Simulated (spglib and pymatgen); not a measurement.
```
CELL_PARAMETERS angstrom
      7.18520     0.00000     0.00000
     -2.31190     8.55065     0.00000
     -1.11738    -3.18555     8.36820
ATOMIC_POSITIONS crystal
  Er 0.64310 0.86690 0.32400
  Er 0.35690 0.13310 0.67600
  Er 0.96900 0.28340 0.58560
  Er 0.03100 0.71660 0.41440
  Er 0.87900 0.95440 0.74520
  Er 0.12100 0.04560 0.25480
  Co 0.00000 0.00000 0.50000
  Br 0.54920 0.18390 0.41310
  Br 0.45080 0.81610 0.58690
  Br 0.21410 0.74020 0.15100
  Br 0.78590 0.25980 0.84900
  Br 0.91320 0.62640 0.67600
  Br 0.08680 0.37360 0.32400
  Br 0.74250 0.91230 0.03700
  Br 0.25750 0.08770 0.96300
  Br 0.64910 0.54270 0.22520
  Br 0.35090 0.45730 0.77480
```

### Question
Give the reciprocal lattice vectors (with 2π) and the volume of the Brillouin zone.

### Answer
rows in 1/Å:
```
0.8745  0.2364  0.2068
0.0000  0.7348  0.2797
0.0000  0.0000  0.7508
```

Zone volume 0.4825 Å⁻³.

### Question
How many irreducible k-points remain of a Γ-centred 6×4×4 mesh, with time reversal?

### Answer
52 of 96.

Structure: Materials Project mp-1189721, relaxed with DFT. (spglib and pymatgen; tolerance 0.01 Å.)
